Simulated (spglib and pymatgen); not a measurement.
ZnSeO3 in Pnma

Space group Pnma (No. 62); a = 6.0040 Å, b = 7.8105 Å, c = 5.1358 Å, α = 90.00°, β = 90.00°, γ = 90.00°

```json
[
 {"atom": "Zn", "site": "4b", "symmetry": "-1", "x": "0.0000", "y": "0.0000", "z": "0.5000"},
 {"atom": "Se", "site": "4c", "symmetry": ".m.", "x": "0.0284", "y": "0.2500", "z": "0.9847"},
 {"atom": "O", "site": "8d", "symmetry": "1", "x": "0.1889", "y": "0.0781", "z": "0.8664"},
 {"atom": "O", "site": "4c", "symmetry": ".m.", "x": "0.0783", "y": "0.2500", "z": "0.3199"}
]
```

In the conventional cell, repeated periodically, the O atom at (0.0783, 0.2500, 0.3199) of the first cell is removed; no atom relaxes.

Task: What space group results, and how do the sites split?

Result: Monoclinic, point group m (order 2, from 8), Pearson symbol mP19. Geometry alone; nothing is said of energy. Sites in one of the equivalent settings:

Space group Pm (No. 6); a = 5.136 Å, b = 7.810 Å, c = 6.004 Å, α = 90.00°, β = 90.00°, γ = 90.00°

```json
[
 {"atom": "Zn", "site": "2c", "symmetry": "1", "x": "0.5000", "y": "0.2500", "z": "0.0000"},
 {"atom": "Zn", "site": "2c", "symmetry": "1", "x": "0.0000", "y": "0.2500", "z": "0.5000"},
 {"atom": "Se", "site": "1a", "symmetry": "m", "x": "0.0153", "y": "0.0000", "z": "0.9716"},
 {"atom": "Se", "site": "1b", "symmetry": "m", "x": "0.9847", "y": "0.5000", "z": "0.0284"},
 {"atom": "Se", "site": "1b", "symmetry": "m", "x": "0.5153", "y": "0.5000", "z": "0.5284"},
 {"atom": "Se", "site": "1a", "symmetry": "m", "x": "0.4847", "y": "0.0000", "z": "0.4716"},
 {"atom": "O", "site": "2c", "symmetry": "1", "x": "0.8664", "y": "0.3281", "z": "0.1889"},
 {"atom": "O", "site": "2c", "symmetry": "1", "x": "0.1336", "y": "0.1719", "z": "0.8111"},
 {"atom": "O", "site": "2c", "symmetry": "1", "x": "0.3664", "y": "0.1719", "z": "0.3111"},
 {"atom": "O", "site": "2c", "symmetry": "1", "x": "0.6336", "y": "0.3281", "z": "0.6889"},
 {"atom": "O", "site": "1a", "symmetry": "m", "x": "0.6801", "y": "0.0000", "z": "0.9217"},
 {"atom": "O", "site": "1a", "symmetry": "m", "x": "0.8199", "y": "0.0000", "z": "0.4217"},
 {"atom": "O", "site": "1b", "symmetry": "m", "x": "0.1801", "y": "0.5000", "z": "0.5783"}
]
```

Coordinates from mp-4682 of the Materials Project (computed, not measured). By spglib and pymatgen, symprec 0.01 Å.
